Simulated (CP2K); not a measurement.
The N K edge of propionitrile was computed by TDDFT (CP2K XAS_TDP, aug-cc-pVDZ, TDA) at these levels: PBE0, PBEh(45%) and PBEh(45%) + GW2X. The first three lines of N4 (bonded to C) with a strength over 0.0015, energy in eV and strength:

```csv
run,first,second,third
1,401.26 (0.054),401.34 (0.053),406.25 (0.002)
2,395.73 (0.054),395.81 (0.054),400.72 (0.002)
3,389.26 (0.043),389.37 (0.044),390.68 (0.002)
```

**Question.** Which run is which?

Run 1: PBEh(45%) + GW2X (45 % exact exchange). Run 2: PBEh(45%) (45 % exact exchange). Run 3: PBE0 (25 % exact exchange). Self-interaction lifts the core level, so the uncorrected lines rise with the share of exact exchange. The GW2X run keeps the spacings of its parent: 0.08 eV between the first two lines in run 1, 0.08 eV in run 2. Its shift is +5.53 eV, since the Kohn–Sham level at this share of exchange lies that far above the quasiparticle level.

Wall times in the study that this comes from, which may hold more runs than are used here (CP2K, core-level spectrum, C3H5N, 9 atoms, basis aug-cc-pVDZ), all on 2 threads of Arm Neoverse V1, shared host:

| level | runs | wall time |
| --- | --- | --- |
| PBEh(45%), all-electron | 2 | 14 to 15 s each |
| PBE0, all-electron | 1 | 50 s |

[Banner, clock and machine lines of the logs are left out without a mark of their own.]

[Logs are printed without paths, hosts, clocks, repeated set-up lines and the standing remarks that a program may print on its own settings, such as how far it seeks lower states.]

[Hosts, paths, dates, database ids (printed as entryN), source tags and the programs' standing remarks are cut or masked in the printed files.]
